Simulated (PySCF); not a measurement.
Gas-phase reaction: 5 C2H6 ⇌ C4H6 (butadiene) + 6 CH4

Method: PySCF energies plus ideal-gas RRHO corrections (1 bar). Table values come from the NASA 1993 polynomials. † marks an energy on the PBE0/def2-TZVP geometry and frequencies; other levels use their own. CCSD(T) freezes the core. 6-31G* has spherical d functions here. All species are closed-shell singlets. B3LYP is the form with VWN-RPA correlation. CCSD(T) isn't extrapolated to the basis-set limit; its ΔH°(298 K) is 108.5 kJ in def2-SVP and 88.8 kJ in def2-TZVPP. The harmonic model lacks anharmonicity and excited electronic states, which grow with temperature; levels with a mode under 35 cm⁻¹ are left out. Internal rotation in C2H6, C4H6 (butadiene) is treated as a harmonic vibration of one conformer, which makes the entropy rough.

log10 K (1 bar standard state):

```
T (K)  table  B3LYP/def2-TZVP†  CCSD(T)/def2-SVP†  HF/6-31G*  M06-2X/def2-TZVP†
-----  -----  ----------------  -----------------  ---------  -----------------
800      8.1               9.6                6.5        7.0                7.0
1000     9.3              10.4                7.9        8.4                8.3
1200    10.0              10.9                8.8        9.2                9.1
1800    11.3              11.6               10.2       10.5               10.4
2000    11.6              11.7               10.4       10.7               10.6
```
Ten kJ in ΔG° is worth 0.65 decades in K at 800 K and 0.26 at 2000 K.
